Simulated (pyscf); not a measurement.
Optimised with ωB97X-D3(BJ)/def2-SVP in PySCF.

**Question.** Estimate the classical barrier height and the reaction energy of H₃C–CH(CH₃)–CH₂–GeH₃ (SMILES CC(C)[CH2][GeH3]) -> GeH₂ (SMILES [GeH2]) [singlet] + H₃C–CH(CH₃)–CH₃ (SMILES CC(C)C) at ωB97M-D3(BJ)/def2-TZVP. The step runs on the singlet surface, breaks C–Ge, Ge–H and forms C–H; take the reactant's lowest minimum found as zero.

**Answer.** ΔE‡ = 62.2 kcal/mol, ΔE = +32.1 kcal/mol. Zero-point energy shifts the barrier by -1.4 kcal/mol. It is a 1,1-elimination, with an imaginary mode of 1281i cm⁻¹. On the product side the descent ends in a complex, 5.8 kcal/mol under the separated species and 33.8 kcal/mol under the saddle at ωB97X-D3(BJ)/def2-TZVP. At ωB97X-D3(BJ)/def2-TZVP the barrier from the zero used here is 66.4 kcal/mol. This is the saddle that the search found; another between the same sides may lie lower. Elements up to Kr have no core potential and no relativistic terms here.
